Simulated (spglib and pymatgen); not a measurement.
```cif
data_Ru3Si3Zr3
_chemical_formula_sum 'Zr3 Si3 Ru3'
_space_group_name_H-M_alt 'P-62m'
_space_group_IT_number 189
_space_group_name_Hall 'P -6 -2'
_cell_length_a 6.68680
_cell_length_b 6.68680
_cell_length_c 3.69115
_cell_angle_alpha 90.000
_cell_angle_beta 90.000
_cell_angle_gamma 120.000
loop_
_atom_site_label
_atom_site_type_symbol
_atom_site_symmetry_multiplicity
_atom_site_Wyckoff_symbol
_atom_site_fract_x
_atom_site_fract_y
_atom_site_fract_z
_atom_site_occupancy
Zr1 Zr 3 g 0.41506 0.41506 0.50000 1
Si1 Si 1 b 0.00000 0.00000 0.50000 1
Si2 Si 2 c 0.33333 0.66667 0.00000 1
Ru1 Ru 3 f 0.00000 0.24429 0.00000 1
```

Task: What layers does a cut along (110) meet, and what is the surface unit cell?

Result: Surface mesh 3.691 Å × 11.582 Å, angle 90.0°, area 42.75 Å². The stacking repeats (up to a lateral shift) every 3.343 Å. Layers (atoms within 0.1 Å grouped), per mesh:

```json
[
 {"layer": "1", "height (Å)": "0.00", "atoms": "Ru", "gap to next (Å)": "0.25"},
 {"layer": "2", "height (Å)": "0.25", "atoms": "Zr2", "gap to next (Å)": "0.82"},
 {"layer": "3", "height (Å)": "1.07", "atoms": "Zr", "gap to next (Å)": "0.57"},
 {"layer": "4", "height (Å)": "1.63", "atoms": "Si3", "gap to next (Å)": "0.82"},
 {"layer": "5", "height (Å)": "2.45", "atoms": "Ru2", "gap to next (Å)": "0.89"}
]
```

Structure: Materials Project mp-7544, relaxed with DFT. By spglib and pymatgen, symprec 0.01 Å.
